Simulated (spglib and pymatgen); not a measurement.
The cell below is in an arbitrary setting: basis, origin, orientation and order of atoms are not standard.

```
CELL_PARAMETERS angstrom
     -5.28073     0.00000     9.30038
      1.95186    -2.17356     9.30038
      9.18445     0.00000     9.30038
ATOMIC_POSITIONS crystal
  Cl 0.89643 0.41509 0.65906
  Cl 0.71619 0.41509 0.24802
  Cl 0.53595 0.41509 0.83698
  Cl 0.12658 0.41509 0.05371
  Cl 0.30580 0.41509 0.44233
  K  0.01252 0.41509 0.85213
  K  0.41986 0.41509 0.64391
  K  0.82672 0.41509 0.44447
  K  0.60566 0.41509 0.05157
  Na 0.21619 0.41509 0.24802
```

Q: Determine the space group and list the independent atoms.

A: Monoclinic, point group 2/m, Pearson symbol mS20; the primitive cell holds 10 atoms. Sites, in one of the equivalent choices of origin:

Space group C2/m (No. 12); a = 14.465 Å, b = 4.347 Å, c = 10.695 Å, α = 90.00°, β = 119.59°, γ = 90.00°

| atom | site | symmetry | x | y | z |
|---|---|---|---|---|---|
| K | 4i | m | 0.3959 | 0.0000 | 0.5996 |
| K | 4i | m | 0.3035 | 0.5000 | 0.1930 |
| Na | 2a | 2/m | 0.0000 | 0.0000 | 0.0000 |
| Cl | 2c | 2/m | 0.5000 | 0.5000 | 0.5000 |
| Cl | 4i | m | 0.4110 | 0.0000 | 0.0913 |
| Cl | 4i | m | 0.1943 | 0.0000 | 0.2839 |

Structure: Materials Project mp-1223869, relaxed with DFT. Worked out with spglib and pymatgen to 0.01 Å.
